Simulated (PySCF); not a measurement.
Vertical excitations of a molecule C3H5BO2 from TDA-B3LYP/def2-SVPD (PySCF), as energy in eV (oscillator strength): 2.88 (0.000), 4.81 (0.157), 5.26 (0.000), 5.57 (0.001), 6.17 (0.000), 6.52 (0.005), 6.83 (0.032), 7.33 (0.033), 7.35 (0.090), 7.43 (0.001). Lowest triplet (TDA): 2.26 eV. The structure is a stationary point at r2SCAN-D4/def2-SVP. The values are those of a single conformer.

Problem. Which structure fits?
A. OCB1C=CO1
B. C=CB(O)C=O
C. CB1OCC1=O
D. C=C1OB(C)O1

Solution. B, C=CB(O)C=O
